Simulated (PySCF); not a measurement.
Gas-phase reaction: 2 AuF → 2 Au + F2

Energies from PySCF, thermal terms from the rigid-rotor harmonic-oscillator model, ideal gas at 1 bar. † marks an energy on the PBE0/def2-TZVP geometry and frequencies; other levels use their own. MP2 freezes the core. Open shells (unrestricted): Au (multiplicity 2); the rest are closed-shell singlets. Au: scalar-relativistic def2 core potential, no spin-orbit coupling. MP2 isn't extrapolated to the basis-set limit.

```tsv
level	ΔH°(298 K), kJ
BLYP/def2-TZVP†	?
HF/def2-TZVP†	?
M06-2X/def2-TZVP†	?
MP2/def2-SVP†	340
PBE/def2-SVP	393
PBE/def2-TZVP†	399
PBE0/def2-QZVP†	404
PBE0/def2-TZVP	382
LDA/def2-TZVP†	446
ωB97M-V/def2-TZVP†	?
ωB97X-V/def2-TZVP†	413
```

Complete the blanks.


- BLYP/def2-TZVP†, ΔH°(298 K), kJ: 392
- HF/def2-TZVP†, ΔH°(298 K), kJ: 333
- M06-2X/def2-TZVP†, ΔH°(298 K), kJ: 364
- ωB97M-V/def2-TZVP†, ΔH°(298 K), kJ: 407
